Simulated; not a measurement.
# MgS in ZnSe: predicting the transmission of holes through a thicker layer

Set-up. Plane waves with PAW datasets, LDA. A layer of MgS (zinc blende 001) is set into ZnSe (zinc blende 001), which serves as both leads, on a net of side 4.059 Å (strains of 0.0 and +0.7 % against typed lattice constants near PBE's; against this functional's own they differ, even in sign), with spacings from relaxations of each crystal; the joins are as laid, not relaxed. T is the transmission of one spin for holes 0.15 eV into the lead's valence band (from the first grid energy with a channel), at the zone centre across the current, summed over the channels open there; d is the cell's length less the lead's stretch. The valence offset, layer less lead, is −1.63 eV between the band edges, whatever their valley.

What is known so far:

| stack (planes) | d (Å) | T |
| --- | --- | --- |
| ZnSe 12 / MgS 2 | 2.34 | 0.592 |
| ZnSe 12 / MgS 4 | 5.02 | 0.197 |
| ZnSe 12 / MgS 6 | 7.70 | 0.0585 |

Q: A further stack, ZnSe 12 / MgS 8, has d = 10.38 Å. Fit T ∝ exp(−βd) to the rows shown and predict its T.

**Worked fit.** Take y = ln T: −0.52, −1.62 and −2.84. The means are d = 5.02 Å and y = −1.66; Σ(Δd Δy) = −6.20 and Σ(Δd)² = 14.36, so the slope is −0.432 Å⁻¹ (β = 0.432 Å⁻¹). At d = 10.38 Å, y = −1.66 − 0.432 × 5.36 = −3.98, or T = 0.0188.

Check: The run gave T = 0.0159. The prediction is 1.18 times that, too high by 18 %.

Caveats: The energy is tied to a grid of 0.06 eV, and to each cell's own Fermi level, so its depth in the band drifts by up to a step between stacks, which bends ln T. Semilocal functionals make gaps too small, often by an eV or more, which enters masses, offsets and β. No spin-orbit coupling. Series are chosen for lead steps under 40 meV (30 for wells), a barrier that blocks and a steady trend in the rows shown; the data set holds 236 series of this kind, and not all pass.

Measured cost of this study's runs, whether or not they are used above (LDA), all on 4 threads of Arm Neoverse V1, shared host:

| run | formula | atoms | k-mesh | cutoff | runs | wall time |
| --- | --- | --- | --- | --- | --- | --- |
| cell relaxation | ZnSe | 4 | 6×6×4 | 420 eV | 1 | 10 s |
| SCF and bands | ZnSe | 4 | 6×6×4 | 420 eV | 1 | 9.1 s |
| cell relaxation | MgS | 4 | 6×6×4 | 420 eV | 1 | 4.3 s |
| SCF and bands | MgS | 4 | 6×6×4 | 420 eV | 1 | 5.3 s |
| SCF and transmission | MgZn6Se6S | 14 | 6×6×1 | 420 eV | 1 | 34 s |
| SCF and transmission | MgZn3Se3S | 16 | 6×6×1 | 420 eV | 1 | 34 s |
| SCF and transmission | MgZn2Se2S | 18 | 6×6×1 | 420 eV | 1 | 52 s |
| SCF, transmission and DOS | Mg2Zn3Se3S2 | 20 | 6×6×1 | 420 eV | 2 | 48 to 52 s each |
| align-bands (post-processing) | Mg2Zn3Se3S2 | 20 | – | – | 1 | 28 s |
| relaxation of atoms | Mg2Zn3Se3S2 | 20 | 6×6×1 | 420 eV | 1 | 1.8 min |
